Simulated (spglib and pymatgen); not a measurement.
The cell below is in an arbitrary setting: basis, origin, orientation and order of atoms are not standard.

```yaml
crystal:
  lattice:
    - [2.47665, -16.72368, -1.69744]
    - [5.91628, -12.19782, 5.11585]
    - [0.64769, -5.32920, 7.06509]
  atoms:
    - { symbol: La, position: [0.45343, 0.51521, 0.20788] }
    - { symbol: La, position: [0.50523, 0.96846, 0.88508] }
    - { symbol: La, position: [0.63568, 0.02026, 0.02563] }
    - { symbol: La, position: [0.63568, 0.65576, 0.75463] }
    - { symbol: La, position: [0.50523, 0.59386, 0.63428] }
    - { symbol: La, position: [0.14073, 0.95836, 0.26978] }
    - { symbol: La, position: [0.01028, 0.90656, 0.12923] }
    - { symbol: La, position: [0.19253, 0.41161, 0.94698] }
    - { symbol: La, position: [0.14073, 0.33296, 0.52058] }
    - { symbol: La, position: [0.81793, 0.78621, 0.57238] }
    - { symbol: La, position: [0.82803, 0.14061, 0.58248] }
    - { symbol: La, position: [0.01028, 0.27106, 0.40023] }
    - { symbol: Ni, position: [0.44802, 0.71333, 0.20247] }
    - { symbol: Ni, position: [0.82298, 0.83837, 0.82751] }
    - { symbol: Ni, position: [0.19794, 0.21349, 0.95239] }
    - { symbol: Ni, position: [0.94802, 0.33837, 0.70247] }
    - { symbol: Ni, position: [0.82298, 0.08845, 0.32735] }
    - { symbol: Ni, position: [0.69794, 0.58845, 0.45239] }
    - { symbol: Pb, position: [0.32298, 0.46341, 0.07743] }
```

Q: Determine the space group and list the independent atoms.

A: Cubic, point group m-3, Pearson symbol cI38; the primitive cell holds 19 atoms. Sites, in one of the equivalent choices of origin:

Space group Im-3 (No. 204); a = b = c = 10.246 Å, α = β = γ = 90.00°

```json
[
 {"atom": "La", "site": "24g", "symmetry": "m..", "x": "0.0000", "y": "0.1823", "z": "0.3127"},
 {"atom": "Ni", "site": "12e", "symmetry": "mm2..", "x": "0.0000", "y": "0.5000", "z": "0.1250"},
 {"atom": "Pb", "site": "2a", "symmetry": "m-3.", "x": "0.0000", "y": "0.0000", "z": "0.0000"}
]
```

Coordinates from mp-1211984 of the Materials Project (computed, not measured). Analysis: spglib and pymatgen, 0.01 Å.
